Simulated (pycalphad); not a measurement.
Computed with pycalphad from the COST 507 light-alloy database (1999), at 1 atm. These are 1990s assessments: newer ones move some temperatures and phases. Phase fractions are per mole of atoms.

Question: Give the equilibrium state of Ti-21.3Al (at.%) at 827 °C.

Answer: ALM_D019, fraction 0.931, with 21.7 Al at.%; hcp, fraction 0.069, with 15.8 Al at.%.

Question: Give the equilibrium state of Ti-21.3Al (at.%) at 1127 °C.

Answer: hcp, fraction 0.963, with 21.4 Al at.%; bcc, fraction 0.037, with 19.7 Al at.%.

Database names, with the compositions (at.%) that they take in these runs: ALM_D019: Ti 76-79 Al 21-24.
